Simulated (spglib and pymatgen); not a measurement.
Sm2ScSi2 in P4/mbm

```cif
data_Sc2Si4Sm4
_chemical_formula_sum 'Sm4 Sc2 Si4'
_space_group_name_H-M_alt 'P4/mbm'
_space_group_IT_number 127
_space_group_name_Hall '-P 4 2ab'
_cell_length_a 7.33497
_cell_length_b 7.33497
_cell_length_c 4.35119
_cell_angle_alpha 90.000
_cell_angle_beta 90.000
_cell_angle_gamma 90.000
loop_
_atom_site_label
_atom_site_type_symbol
_atom_site_symmetry_multiplicity
_atom_site_Wyckoff_symbol
_atom_site_fract_x
_atom_site_fract_y
_atom_site_fract_z
_atom_site_occupancy
Sm1 Sm 4 h 0.17677 0.32323 0.50000 1
Sc1 Sc 2 a 0.00000 0.00000 0.00000 1
Si1 Si 4 g 0.38161 0.11839 0.00000 1
```

Problem. What layers does a cut along (100) meet, and what is the surface unit cell?

Solution. Surface mesh 4.351 Å × 7.335 Å, angle 90.0°, area 31.92 Å². The stacking repeats (up to a lateral shift) every 7.335 Å. Layers (atoms within 0.1 Å grouped), per mesh:

| layer | height (Å) | atoms | gap to next (Å) |
|---|---|---|---|
| 1 | 0.00 | Sm | 0.43 |
| 2 | 0.43 | Si | 0.87 |
| 3 | 1.30 | Sc | 0.87 |
| 4 | 2.16 | Si | 0.43 |
| 5 | 2.59 | Sm | 1.07 |
| 6 | 3.67 | Sm | 0.43 |
| 7 | 4.10 | Si | 0.87 |
| 8 | 4.96 | Sc | 0.87 |
| 9 | 5.83 | Si | 0.43 |
| 10 | 6.26 | Sm | 1.07 |

The structure is the DFT-relaxed one (GGA, GGA+U or r2SCAN) of Materials Project entry mp-1205812. Worked out with spglib and pymatgen to 0.01 Å.
